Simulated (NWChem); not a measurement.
```tsv
	SMILES	formula	geometry optimised at
A	[CH3][Mg][SeH]	CH4MgSe	PBE0/def2-SVP
B	[NH2][Sn]([NH2])([F])[Cl]	SnN2H4ClF	PBE0/def2-SVP
C	[Si](F)(Cl)(C=C)F	C2H3ClF2Si	PBE-D3(BJ)/def2-SVP
D	PB(O)OC	CH6BO2P	PBE0/def2-SVP
```

Rank by dipole moment, lowest first, as NWChem gives it at r2SCAN0/def2-SVP; def2 core potentials past Kr. Flexible species stand in one conformer each, which need not be the lowest.

D (1.39 D), A (1.66 D), B (2.18 D), C (2.72 D)
